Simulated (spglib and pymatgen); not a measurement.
This cell was written in a non-standard basis with a shifted origin.

```
CELL_PARAMETERS angstrom
     11.11669     5.02545    -8.31667
      0.00000     0.00000    -8.31667
    -11.11669     0.00000     8.31667
ATOMIC_POSITIONS crystal
  Cu 0.00650 0.94568 0.46332
  Cu 0.00650 0.44790 0.96554
  Cu 0.54350 0.94568 0.50032
  Cu 0.54350 0.44790 0.00254
  N  0.54286 0.65347 0.25079
  N  0.54832 0.22680 0.75625
  N  0.00714 0.65347 0.21507
  N  0.00248 0.81871 0.00095
  N  0.00248 0.23763 0.41987
  N  0.54752 0.81871 0.04599
  N  0.54752 0.23763 0.46491
  N  0.00168 0.22680 0.70961
  O  0.62096 0.39507 0.92545
  O  0.75280 0.78583 0.74537
  O  0.09102 0.37992 0.51212
  O  0.79720 0.21655 0.72049
  O  0.12595 0.10066 0.83388
  O  0.92904 0.39507 0.73353
  O  0.39249 0.70899 0.90058
  O  0.45898 0.37992 0.38008
  O  0.92904 0.20195 0.54041
  O  0.42405 0.10066 0.63198
  O  0.11118 0.50212 0.22237
  O  0.79720 0.78583 0.28977
  O  0.72716 0.74981 0.43509
  O  0.45898 0.95358 0.95374
  O  0.43882 0.50212 0.05001
  O  0.82284 0.74981 0.03077
  O  0.09102 0.95358 0.08578
  O  0.15751 0.70899 0.16560
  O  0.43882 0.69560 0.24349
  O  0.39249 0.10867 0.30026
  O  0.62096 0.20195 0.73233
  O  0.75280 0.21655 0.17609
  O  0.11118 0.69560 0.41585
  O  0.15751 0.10867 0.56528
```

**Question.** Determine the space group and list the independent atoms.

**Answer.** Orthorhombic, point group mm2, Pearson symbol oP36; the primitive cell holds 36 atoms. Sites, in one of the equivalent choices of origin:

Space group Pmn2₁ (No. 31); a = 11.117 Å, b = 5.025 Å, c = 8.317 Å, α = 90.00°, β = 90.00°, γ = 90.00°

```tsv
atom	site	symmetry	x	y	z
Cu	4b	1	0.2489	0.2315	0.7459
N	2a	m..	0.0000	0.2321	0.7892
N	4b	1	0.2095	0.2275	0.4145
N	2a	m..	0.0000	0.7733	0.2159
O	4b	1	0.0966	0.8460	0.1442
O	4b	1	0.2846	0.0222	0.9415
O	4b	1	0.0967	0.3362	0.8438
O	2a	m..	0.0000	0.6491	0.3420
O	4b	1	0.3002	0.6175	0.0339
O	2a	m..	0.0000	0.0478	0.6929
O	4b	1	0.2132	0.3160	0.2759
```

Coordinates from mp-640926 of the Materials Project (computed, not measured). (spglib and pymatgen; tolerance 0.01 Å.)
